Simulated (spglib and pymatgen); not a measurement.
Total pair distribution g(r) of the ideal crystal, all pairs weighted alike, broadened by a Gaussian of σ = 0.08 Å:

(r (Å), g(r)): (2.3, 0.00); (2.4, 0.05); (2.5, 0.99); (2.6, 4.15); (2.7, 4.21); (2.8, 1.23); (2.9, 0.55); (3.0, 2.10); (3.1, 2.49); (3.2, 1.20); (3.3, 1.14); (3.4, 1.31); (3.5, 1.21); (3.6, 0.53); (3.7, 0.11); (3.8, 0.11); (3.9, 0.08); (4.0, 0.05); (4.1, 0.03); (4.2, 0.11); (4.3, 0.35); (4.4, 0.45); (4.5, 1.51); (4.6, 2.90); (4.7, 1.87); (4.8, 1.07); (4.9, 0.71); (5.0, 1.30); (5.1, 1.83); (5.2, 1.71); (5.3, 2.01); (5.4, 1.17); (5.5, 0.51); (5.6, 0.19); (5.7, 0.04); (5.8, 0.34); (5.9, 1.24); (6.0, 1.31)

Task: Pick the candidate that matches the pair distribution.
A. Pt3Rh, Pm-3m (No. 221), a = b = c = 3.9099 Å, α = β = γ = 90.00°
B. La2Rh7, P6₃/mmc (No. 194), a = b = 5.3049 Å, c = 26.3715 Å, α = β = 90.00°, γ = 120.00°
C. PmRh3, P6₃/mmc (No. 194), a = b = 5.8832 Å, c = 4.5901 Å, α = β = 90.00°, γ = 120.00°
D. La3Pm, I4/mmm (No. 139), a = b = 5.2809 Å, c = 10.5102 Å, α = β = γ = 90.00°

Result: B, La2Rh7, P6₃/mmc (No. 194), a = b = 5.3049 Å, c = 26.3715 Å, α = β = 90.00°, γ = 120.00°

Other candidates: PmRh3, DFT-relaxed, Materials Project mp-1186636; Pt3Rh, DFT-relaxed, Materials Project mp-974395; La3Pm, DFT-relaxed, Materials Project mp-1185112.

The structure is the DFT-relaxed one (GGA, GGA+U or r2SCAN) of Materials Project entry mp-568375. (spglib and pymatgen; tolerance 0.01 Å.)
